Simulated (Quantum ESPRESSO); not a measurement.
```xyz
10
Lattice="0.0000 4.5318 4.5318 4.5318 0.0000 4.5318 4.5318 4.5318 0.0000" Properties=species:S:1:pos:R:3 pbc="T T T"
Rb     6.7977     6.7977     6.7977
Rb     2.2659     2.2659     2.2659
Na     4.5318     4.5318     4.5318
Sb     0.0000     0.0000     0.0000
F      2.2088     4.5318     4.5318
F      6.8548     4.5318     4.5318
F      4.5318     2.2088     4.5318
F      4.5318     6.8548     4.5318
F      4.5318     4.5318     2.2088
F      4.5318     4.5318     6.8548
```
Geometry: a computed entry of the Materials Project; it was not checked against measured cells. It is Rb2NaSbF6 in Fm-3m; whether this form has been observed was not checked. Stability against distortions was not tested.

A lattice sum over point charges, one formal value an element (Rb +1, Na +1, Sb +3, F -1), with no Sternheimer factor, costs far less than a self-consistent run. Taken along the main axis of each site's self-consistent tensor, it gives:

```tsv
site	V along that axis, point charges (a.u.)
F (atoms 5, 6, 7, 8, 9, 10)	0.073
```

**Question.** How do the values of PBE PAW (JTH datasets; density from pw.x of a modified build of Quantum ESPRESSO, gradients reconstructed from it by a script) compare?

**Answer.** 
| site | Vzz, PAW (a.u.) | PAW over point charges |
|---|---|---|
| F | 0.540 | 7.4 |
  Cores are frozen. Against all-electron runs on small test molecules, this scheme's |Vzz| missed by −6 to +4 % (−29 % in KF) on F.
